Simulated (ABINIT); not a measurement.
# MgTlF3 (Amm2): a self-consistent loop beyond G0W0, cycle by cycle, part 2 of 3

Wanted: G0W0 and self-consistent gaps of MgTlF3 (Amm2), with the cost of the cycles.

ABINIT 10.8.3; LDA and many-body steps on it, plane waves. Known limits of the many-body steps: not at the basis limit; no spin-orbit coupling; coarse k mesh.

So far. Step 5 (evGW0, cycle 1): Against G0W0 in ABINIT (2×2×2 mesh, 70 bands, screening to 106.1 eV, Godby-Needs plasmon pole), the gap moves by +0.400 eV. This first cycle still uses the starting levels; it takes the full correction, at all points of the mesh, and its linearised value is 6.343 eV. Step 6 (evGW0, cycle 2): Against the cycle before, the gap moves by −0.124 eV.

## 7. evGW0, cycle 3

Level of this step: evGW0 on LDA, plane waves, norm-conserving pseudopotentials (ABINIT).

Input file run.abi:

```
acell 3*1.0 Angstrom
rprim 
  4.077044878800 0.000000000000 0.000000000000
  0.000000000000 2.883305162700 2.881543206600
  0.000000000000 -2.883305162700 2.881543206600
ntypat 3
znucl 12 81 9
natom 5
typat 1 2 3 3 3
xred 
  0.000000000000 0.499222060000 0.499222060000
  0.500000000000 0.997749980000 0.997749980000
  0.500000000000 0.497407680000 0.497407680000
  0.000000000000 0.998264970000 0.497364630000
  0.000000000000 0.497364630000 0.998264970000
pp_dirpath "pseudos"
pseudos "Mg.upf, Tl.upf, F.upf"
ecut 38
ngkpt 2 2 2
nshiftk 1
shiftk 0 0 0
kptopt 1
chksymbreak 0
istwfk *1
occopt 1
irdwfk 1
optdriver 4
nband 70
gwcalctyp 10
ecutsigx 38
symsigma 1
nkptgw 6
kptgw 
  0.0000000000 0.0000000000 0.0000000000
  0.5000000000 0.0000000000 0.0000000000
  0.0000000000 0.5000000000 0.0000000000
  0.5000000000 0.5000000000 0.0000000000
  0.0000000000 0.5000000000 0.5000000000
  0.5000000000 0.5000000000 0.5000000000
bdgw 
  12 39
  12 39
  12 39
  12 39
  12 39
  12 39
ecuteps 3.9
irdscr 1
ppmodel 1
irdqps 1
indata_prefix "in"
outdata_prefix "out"
tmpdata_prefix "tmp"
```

The run is started by

```
> OMP_NUM_THREADS=1 mpirun -n 4 abinit run.abi > log
```

The log of the run:

```text
.Version 10.8.3 of ABINIT. v10.8.2 released Aug 2026.

 Symmetries : space group Am m 2 (# 38); Bravais oC (1-face-center ortho.)
[... echo of the input left out ...]
== DATASET  1 ==================================================================
-   mpi_nproc: 4, omp_nthreads: 1 (-1 if OMP is not activated)

--- !DatasetInfo
iteration_state: {dtset: 1, }
dimensions: {natom: 5, nkpt: 6, mband: 70, nsppol: 1, nspinor: 1, nspden: 1, mpw: 5137, }
cutoff_energies: {ecut:  38.0, pawecutdg:  -1.0, }
[...]
.  kptgw no:  4; Maximum DeltaE = (   0.006  -0.000) for band index: 28
.  kptgw no:  5; Maximum DeltaE = (  -0.004  -0.000) for band index: 26
.  kptgw no:  6; Maximum DeltaE = (   0.012  -0.000) for band index: 28

== END DATASET(S) ==============================================================
================================================================================

 -outvars: echo values of variables after computation  --------
           etotal      0.0000000000E+00
            nband          70
             nkpt           6
          spgroup          38
 [... the other variables as echoed above ...]

 Calculation completed.
```

The job ended after 83 s (4 MPI ranks of Arm Neoverse N1, shared host; peak memory 1.6 GiB).

Numbers from this step:

| Property | Result |
| --- | --- |
| quasiparticle gap on the mesh | 6.624 eV |
| gap of the density functional on the mesh | 4.043 eV |
| k of the valence top | 0.5, 0.5, 0 |
| k of the conduction bottom | 0, 0.5, 0 |
| least direct quasiparticle gap on the computed points | 6.699 eV |

Against the cycle before, the gap moves by +0.005 eV.

## 8. Screening, 2×2×2 mesh, 70 bands, screening to 106.1 eV

This step: RPA screening on LDA, plane waves, norm-conserving pseudopotentials.

Edit run.abi of step 7 so:

```diff
@@ -26,26 +26,13 @@
 irdwfk 1
-optdriver 4
+optdriver 3
 nband 70
+ecuteps 3.9
+inclvkb 2
+awtr 1
+symchi 1
 gwcalctyp 10
-ecutsigx 38
-symsigma 1
-nkptgw 6
-kptgw 
-  0.0000000000 0.0000000000 0.0000000000
-  0.5000000000 0.0000000000 0.0000000000
-  0.0000000000 0.5000000000 0.0000000000
-  0.5000000000 0.5000000000 0.0000000000
-  0.0000000000 0.5000000000 0.5000000000
-  0.5000000000 0.5000000000 0.5000000000
-bdgw 
-  12 39
-  12 39
-  12 39
-  12 39
-  12 39
-  12 39
-ecuteps 3.9
-irdscr 1
-ppmodel 1
-irdqps 1
+mbpt_sciss 2.981 eV
+nqptdm 1
+qptdm 
+  0 0 0
 indata_prefix "in"
```

The log of the run:

```text
.Version 10.8.3 of ABINIT. v10.8.2 released Aug 2026.

 Symmetries : space group Am m 2 (# 38); Bravais oC (1-face-center ortho.)
[... echo of the input left out ...]
== DATASET  1 ==================================================================
-   mpi_nproc: 4, omp_nthreads: 1 (-1 if OMP is not activated)

--- !DatasetInfo
iteration_state: {dtset: 1, }
dimensions: {natom: 5, nkpt: 6, mband: 70, nsppol: 1, nspinor: 1, nspden: 1, mpw: 5137, }
cutoff_energies: {ecut:  38.0, pawecutdg:  -1.0, }
electrons: {nelect:   5.20000000E+01, charge:   0.00000000E+00, occopt:   1.00000000E+00, tsmear:   1.00000000E-02, }

 SCREENING: Calculation of the susceptibility and dielectric matrices

 Based on a program developped by R.W. Godby, V. Olevano, G. Onida, and L. Reining.
 Incorporated in ABINIT by V. Olevano, G.-M. Rignanese, and M. Torrent.
.Using double precision arithmetic ; gwpc =  8

[... cell and pseudopotentials left out ...]
--------------------------------------------------------------------------------

 ==== K-mesh for the wavefunctions ====
 Number of points in the irreducible wedge :     6
[... list of points left out ...]
 Together with  4 symmetry operations and time-reversal symmetry
 yields     8 points in the full Brillouin Zone.

 ==== Q-mesh for the screening function ====
 Number of points in the irreducible wedge :     6
[... list of points left out ...]
 Together with  4 symmetry operations and time-reversal symmetry
 yields     8 points in the full Brillouin Zone.

 setmesh: FFT mesh size selected  =    27x   27x   27
          total number of points  =        19683

 vcoul_init : cutoff-mode = AUXILIARY_FUNCTION
 q-points for optical limit:   1
     1)      0.000010    0.000020    0.000030

 Dielectric matrix will be calculated only for some
 selected q points provided by the user through the input variables
 nqptdm and qptdm

- screening: taking advantage of time-reversal symmetry
- Maximum band index for partially occupied states nbvw = 26
- Remaining bands to be divided among processors   nbcw = 44
- Number of bands treated by each node ~11

 rdqps: reading QP wavefunctions of the previous step
        looking for file in_QPS
 file not found, 1st iteration initialized with KS eigenelements

 screening : performing a first self-consistency
 update of the energies in W by a scissor operator
 applying a scissor operator of [eV] :   2.981

 Number of electrons calculated from density =   52.0000; Expected =   52.0000
 average of density, n =  0.113741
 r_s =    1.2804
 omega_plasma =   32.5322 [eV]

 calculating chi0 at frequencies [eV] :
  1    0.000000E+00    0.000000E+00
  2    0.000000E+00    3.253219E+01

--------------------------------------------------------------------------------
  q-point number  1        q = ( 0.000000, 0.000000, 0.000000) [r.l.u.]
--------------------------------------------------------------------------------
[... chi0 elements left out ...]
 For q-point:  0.000010 0.000020 0.000030
  dielectric constant =   2.9955
  dielectric constant without local fields =   3.3788

  Average fulfillment of the sum rule on Im[epsilon] for q-point    1 :     35.86  [%]
[... wings left out ...]
== END DATASET(S) ==============================================================
================================================================================

 -outvars: echo values of variables after computation  --------
           etotal      0.0000000000E+00
            nband          70
             nkpt           6
          spgroup          38
 [... the other variables as echoed above ...]

 Calculation completed.
```

Wall time 14 s (4 MPI ranks); peak memory 0.72 GiB.

This step gave:

```yaml
eps_infinity_with_local_fields_on_this_mesh_along_the_program_s_q_direction: 2.995
the_same_without_local_fields: 3.379
plasma_frequency: 32.53 eV
plane_waves_in_the_screening_matrix: 171
```

This screening uses the functional's bands under a rigid shift, the mean opening of the cycle before.

## 9. Screening, 2×2×2 mesh, 70 bands, screening to 106.1 eV

This step: RPA screening on LDA from quasiparticle energies, plane waves, norm-conserving pseudopotentials.

Edit run.abi of step 8 so:

```diff
@@ -32,7 +32,11 @@
 symchi 1
+irdqps 1
 gwcalctyp 10
-mbpt_sciss 2.981 eV
-nqptdm 1
+nqptdm 5
 qptdm 
-  0 0 0
+  0.5000000000 0.0000000000 0.0000000000
+  0.0000000000 0.5000000000 0.0000000000
+  0.5000000000 0.5000000000 0.0000000000
+  0.0000000000 0.5000000000 0.5000000000
+  0.5000000000 0.5000000000 0.5000000000
 indata_prefix "in"
```

Input file mrgscr.stdin:

```
2
merged
q0_SCR
out_SCR
1
```

The run is started by

```
> OMP_NUM_THREADS=1 mpirun -n 4 abinit run.abi > log; mrgscr < mrgscr.stdin
```

The log of the run:

```text
.Version 10.8.3 of ABINIT. v10.8.2 released Aug 2026.

 Symmetries : space group Am m 2 (# 38); Bravais oC (1-face-center ortho.)
[... echo of the input left out ...]
== DATASET  1 ==================================================================
-   mpi_nproc: 4, omp_nthreads: 1 (-1 if OMP is not activated)

--- !DatasetInfo
iteration_state: {dtset: 1, }
dimensions: {natom: 5, nkpt: 6, mband: 70, nsppol: 1, nspinor: 1, nspden: 1, mpw: 5137, }
cutoff_energies: {ecut:  38.0, pawecutdg:  -1.0, }
[...]
q-point number  1        q = ( 0.500000, 0.000000, 0.000000) [r.l.u.]
--------------------------------------------------------------------------------
[... chi0 elements left out ...]
  Average fulfillment of the sum rule on Im[epsilon] for q-point    2 :     46.48  [%]

--------------------------------------------------------------------------------
  q-point number  2        q = ( 0.000000, 0.500000, 0.000000) [r.l.u.]
--------------------------------------------------------------------------------
[... chi0 elements left out ...]
  Average fulfillment of the sum rule on Im[epsilon] for q-point    3 :     46.47  [%]

 [... 3 further q-points ...]
```

The job ended after 11 s (4 MPI ranks; peak memory 0.58 GiB; 43 s of CPU time).

This step gave:

```
plasma frequency                    : 32.53 eV
plane waves in the screening matrix : 171
```

This screening reads the quasiparticle levels of the cycle before.

## 10. evGW, cycle 1

This step: evGW on LDA, plane waves, norm-conserving pseudopotentials.

Edit run.abi of step 9 so:

```diff
@@ -26,12 +26,10 @@
 irdwfk 1
-optdriver 3
+optdriver 4
 nband 70
-ecuteps 3.9
-inclvkb 2
-awtr 1
-symchi 1
-irdqps 1
 gwcalctyp 10
-nqptdm 5
-qptdm 
+ecutsigx 38
+symsigma 1
+nkptgw 6
+kptgw 
+  0.0000000000 0.0000000000 0.0000000000
   0.5000000000 0.0000000000 0.0000000000
@@ -41,2 +39,13 @@
   0.5000000000 0.5000000000 0.5000000000
+bdgw 
+  12 39
+  12 39
+  12 39
+  12 39
+  12 39
+  12 39
+ecuteps 3.9
+irdscr 1
+ppmodel 1
+irdqps 1
 indata_prefix "in"
```

The run is started by

```
> OMP_NUM_THREADS=1 mpirun -n 4 abinit run.abi > log
```

The log of the run:

```text
.Version 10.8.3 of ABINIT. v10.8.2 released Aug 2026.

 Symmetries : space group Am m 2 (# 38); Bravais oC (1-face-center ortho.)
[... echo of the input left out ...]
== DATASET  1 ==================================================================
-   mpi_nproc: 4, omp_nthreads: 1 (-1 if OMP is not activated)

--- !DatasetInfo
iteration_state: {dtset: 1, }
dimensions: {natom: 5, nkpt: 6, mband: 70, nsppol: 1, nspinor: 1, nspden: 1, mpw: 5137, }
cutoff_energies: {ecut:  38.0, pawecutdg:  -1.0, }
[...]
.  kptgw no:  4; Maximum DeltaE = (  -0.359   0.001) for band index: 13
.  kptgw no:  5; Maximum DeltaE = (  -0.360   0.001) for band index: 13
.  kptgw no:  6; Maximum DeltaE = (   0.376  -0.000) for band index:  6

== END DATASET(S) ==============================================================
================================================================================

 -outvars: echo values of variables after computation  --------
           etotal      0.0000000000E+00
            nband          70
             nkpt           6
          spgroup          38
 [... the other variables as echoed above ...]

 Calculation completed.
```

It took 84 s on 4 MPI ranks; peak memory 1.6 GiB.

This step gave:

```yaml
quasiparticle_gap_on_the_mesh: 7.173 eV
gap_of_the_density_functional_on_the_mesh: 4.043 eV
k_of_the_valence_top: 0.5, 0.5, 0
k_of_the_conduction_bottom: 0, 0.5, 0
least_direct_quasiparticle_gap_on_the_computed_points: 7.280 eV
```

Against G0W0 in ABINIT (2×2×2 mesh, 70 bands, screening to 106.1 eV, Godby-Needs plasmon pole), the gap moves by +0.830 eV.

## 11. Screening, 2×2×2 mesh, 70 bands, screening to 106.1 eV

This step: RPA screening on LDA, plane waves, norm-conserving pseudopotentials.

Edit run.abi of step 10 so:

```diff
@@ -26,26 +26,13 @@
 irdwfk 1
-optdriver 4
+optdriver 3
 nband 70
+ecuteps 3.9
+inclvkb 2
+awtr 1
+symchi 1
 gwcalctyp 10
-ecutsigx 38
-symsigma 1
-nkptgw 6
-kptgw 
-  0.0000000000 0.0000000000 0.0000000000
-  0.5000000000 0.0000000000 0.0000000000
-  0.0000000000 0.5000000000 0.0000000000
-  0.5000000000 0.5000000000 0.0000000000
-  0.0000000000 0.5000000000 0.5000000000
-  0.5000000000 0.5000000000 0.5000000000
-bdgw 
-  12 39
-  12 39
-  12 39
-  12 39
-  12 39
-  12 39
-ecuteps 3.9
-irdscr 1
-ppmodel 1
-irdqps 1
+mbpt_sciss 3.557 eV
+nqptdm 1
+qptdm 
+  0 0 0
 indata_prefix "in"
```

The log of the run:

```text
.Version 10.8.3 of ABINIT. v10.8.2 released Aug 2026.

 Symmetries : space group Am m 2 (# 38); Bravais oC (1-face-center ortho.)
[... echo of the input left out ...]
== DATASET  1 ==================================================================
-   mpi_nproc: 4, omp_nthreads: 1 (-1 if OMP is not activated)

--- !DatasetInfo
iteration_state: {dtset: 1, }
dimensions: {natom: 5, nkpt: 6, mband: 70, nsppol: 1, nspinor: 1, nspden: 1, mpw: 5137, }
cutoff_energies: {ecut:  38.0, pawecutdg:  -1.0, }
[...]
[... chi0 elements left out ...]
 For q-point:  0.000010 0.000020 0.000030
  dielectric constant =   2.9020
  dielectric constant without local fields =   3.2587

  Average fulfillment of the sum rule on Im[epsilon] for q-point    1 :     36.49  [%]
[... wings left out ...]
== END DATASET(S) ==============================================================
================================================================================

 -outvars: echo values of variables after computation  --------
           etotal      0.0000000000E+00
            nband          70
             nkpt           6
          spgroup          38
 [... the other variables as echoed above ...]

 Calculation completed.
```

The job ended after 14 s (4 MPI ranks; peak memory 0.72 GiB).

This step gave:

```
ε∞ with local fields, on this mesh, along the program's q direction : 2.902
the same without local fields                                       : 3.259
plasma frequency                                                    : 32.53 eV
plane waves in the screening matrix                                 : 171
```

This screening uses the functional's bands under a rigid shift, the mean opening of the cycle before.

## 12. Screening, 2×2×2 mesh, 70 bands, screening to 106.1 eV

This step: RPA screening on LDA from quasiparticle energies, plane waves, norm-conserving pseudopotentials.

Edit run.abi of step 11 so:

```diff
@@ -32,7 +32,11 @@
 symchi 1
+irdqps 1
 gwcalctyp 10
-mbpt_sciss 3.557 eV
-nqptdm 1
+nqptdm 5
 qptdm 
-  0 0 0
+  0.5000000000 0.0000000000 0.0000000000
+  0.0000000000 0.5000000000 0.0000000000
+  0.5000000000 0.5000000000 0.0000000000
+  0.0000000000 0.5000000000 0.5000000000
+  0.5000000000 0.5000000000 0.5000000000
 indata_prefix "in"
```

mrgscr.stdin is that of step 9.

The run is started by

```
> OMP_NUM_THREADS=1 mpirun -n 4 abinit run.abi > log; mrgscr < mrgscr.stdin
```

The log of the run:

```text
.Version 10.8.3 of ABINIT. v10.8.2 released Aug 2026.

 Symmetries : space group Am m 2 (# 38); Bravais oC (1-face-center ortho.)
[... echo of the input left out ...]
== DATASET  1 ==================================================================
-   mpi_nproc: 4, omp_nthreads: 1 (-1 if OMP is not activated)

--- !DatasetInfo
iteration_state: {dtset: 1, }
dimensions: {natom: 5, nkpt: 6, mband: 70, nsppol: 1, nspinor: 1, nspden: 1, mpw: 5137, }
cutoff_energies: {ecut:  38.0, pawecutdg:  -1.0, }
[...]
q-point number  1        q = ( 0.500000, 0.000000, 0.000000) [r.l.u.]
--------------------------------------------------------------------------------
[... chi0 elements left out ...]
  Average fulfillment of the sum rule on Im[epsilon] for q-point    2 :     47.51  [%]

--------------------------------------------------------------------------------
  q-point number  2        q = ( 0.000000, 0.500000, 0.000000) [r.l.u.]
--------------------------------------------------------------------------------
[... chi0 elements left out ...]
  Average fulfillment of the sum rule on Im[epsilon] for q-point    3 :     47.50  [%]

 [... 3 further q-points ...]
```

Run time: 11 s. Hardware: 4 MPI ranks; peak memory 0.58 GiB.

Numbers from this step:

* plasma frequency: 32.53 eV
* plane waves in the screening matrix: 171

This screening reads the quasiparticle levels of the cycle before.

## 13. evGW, cycle 2

This step: evGW on LDA, plane waves, norm-conserving pseudopotentials.

Edit run.abi of step 12 so:

```diff
@@ -26,12 +26,10 @@
 irdwfk 1
-optdriver 3
+optdriver 4
 nband 70
-ecuteps 3.9
-inclvkb 2
-awtr 1
-symchi 1
-irdqps 1
 gwcalctyp 10
-nqptdm 5
-qptdm 
+ecutsigx 38
+symsigma 1
+nkptgw 6
+kptgw 
+  0.0000000000 0.0000000000 0.0000000000
   0.5000000000 0.0000000000 0.0000000000
@@ -41,2 +39,13 @@
   0.5000000000 0.5000000000 0.5000000000
+bdgw 
+  12 39
+  12 39
+  12 39
+  12 39
+  12 39
+  12 39
+ecuteps 3.9
+irdscr 1
+ppmodel 1
+irdqps 1
 indata_prefix "in"
```

The run is started by

```
> OMP_NUM_THREADS=1 mpirun -n 4 abinit run.abi > log
```

The log of the run:

```text
.Version 10.8.3 of ABINIT. v10.8.2 released Aug 2026.

 Symmetries : space group Am m 2 (# 38); Bravais oC (1-face-center ortho.)
[... echo of the input left out ...]
== DATASET  1 ==================================================================
-   mpi_nproc: 4, omp_nthreads: 1 (-1 if OMP is not activated)

--- !DatasetInfo
iteration_state: {dtset: 1, }
dimensions: {natom: 5, nkpt: 6, mband: 70, nsppol: 1, nspinor: 1, nspden: 1, mpw: 5137, }
cutoff_energies: {ecut:  38.0, pawecutdg:  -1.0, }
[...]
.  kptgw no:  4; Maximum DeltaE = (   0.049  -0.000) for band index:  7
.  kptgw no:  5; Maximum DeltaE = (   0.047  -0.004) for band index:  8
.  kptgw no:  6; Maximum DeltaE = (   0.030  -0.028) for band index:  6

== END DATASET(S) ==============================================================
================================================================================

 -outvars: echo values of variables after computation  --------
           etotal      0.0000000000E+00
            nband          70
             nkpt           6
          spgroup          38
 [... the other variables as echoed above ...]

 Calculation completed.
```

Wall time 83 s (4 MPI ranks); peak memory 1.6 GiB.

Numbers from this step:

```yaml
quasiparticle_gap_on_the_mesh: 7.252 eV
gap_of_the_density_functional_on_the_mesh: 4.043 eV
k_of_the_valence_top: 0.5, 0.5, 0
k_of_the_conduction_bottom: 0, 0.5, 0
least_direct_quasiparticle_gap_on_the_computed_points: 7.365 eV
```

Against the cycle before, the gap moves by +0.079 eV.

## 14. Screening, 2×2×2 mesh, 70 bands, screening to 106.1 eV

This step: RPA screening on LDA, plane waves, norm-conserving pseudopotentials.

Edit run.abi of step 13 so:

```diff
@@ -26,26 +26,13 @@
 irdwfk 1
-optdriver 4
+optdriver 3
 nband 70
+ecuteps 3.9
+inclvkb 2
+awtr 1
+symchi 1
 gwcalctyp 10
-ecutsigx 38
-symsigma 1
-nkptgw 6
-kptgw 
-  0.0000000000 0.0000000000 0.0000000000
-  0.5000000000 0.0000000000 0.0000000000
-  0.0000000000 0.5000000000 0.0000000000
-  0.5000000000 0.5000000000 0.0000000000
-  0.0000000000 0.5000000000 0.5000000000
-  0.5000000000 0.5000000000 0.5000000000
-bdgw 
-  12 39
-  12 39
-  12 39
-  12 39
-  12 39
-  12 39
-ecuteps 3.9
-irdscr 1
-ppmodel 1
-irdqps 1
+mbpt_sciss 3.631 eV
+nqptdm 1
+qptdm 
+  0 0 0
 indata_prefix "in"
```

The log of the run:

```text
.Version 10.8.3 of ABINIT. v10.8.2 released Aug 2026.

 Symmetries : space group Am m 2 (# 38); Bravais oC (1-face-center ortho.)
[... echo of the input left out ...]
== DATASET  1 ==================================================================
-   mpi_nproc: 4, omp_nthreads: 1 (-1 if OMP is not activated)

--- !DatasetInfo
iteration_state: {dtset: 1, }
dimensions: {natom: 5, nkpt: 6, mband: 70, nsppol: 1, nspinor: 1, nspden: 1, mpw: 5137, }
cutoff_energies: {ecut:  38.0, pawecutdg:  -1.0, }
[...]
[... chi0 elements left out ...]
 For q-point:  0.000010 0.000020 0.000030
  dielectric constant =   2.8908
  dielectric constant without local fields =   3.2443

  Average fulfillment of the sum rule on Im[epsilon] for q-point    1 :     36.57  [%]
[... wings left out ...]
== END DATASET(S) ==============================================================
================================================================================

 -outvars: echo values of variables after computation  --------
           etotal      0.0000000000E+00
            nband          70
             nkpt           6
          spgroup          38
 [... the other variables as echoed above ...]

 Calculation completed.
```

Run time: 14 s. Hardware: 4 MPI ranks; peak memory 0.72 GiB.

This step gave:

| Property | Result |
| --- | --- |
| ε∞ with local fields, on this mesh, along the program's q direction | 2.891 |
| the same without local fields | 3.244 |
| plasma frequency | 32.53 eV |
| plane waves in the screening matrix | 171 |

This screening uses the functional's bands under a rigid shift, the mean opening of the cycle before.

[end of part 2 of 3]

[Paths, hosts, dates, memory and timing lines, banners, echoed tables and standing remarks are left out of the program output.]

[Logs are printed without paths, hosts, clocks, repeated set-up lines and the standing remarks that a program may print on its own settings, such as how far it seeks lower states.]

[Runs of the session that timed out or met a known fault of the program may be left out.]

[Hosts, paths, dates, database ids (printed as entryN), source tags and the programs' standing remarks are cut or masked in the printed files.]

[G0W0 gaps are taken among the corrected bands and points alone; a level outside them can change the order at an edge.]

[Where the unnamed code stands beside ABINIT at settings called matched, ABINIT's density can come from a denser mesh and the files from another edition; pairs whose starting gaps differed by over 0.03 eV were left out, so agreement reads better than it is.]
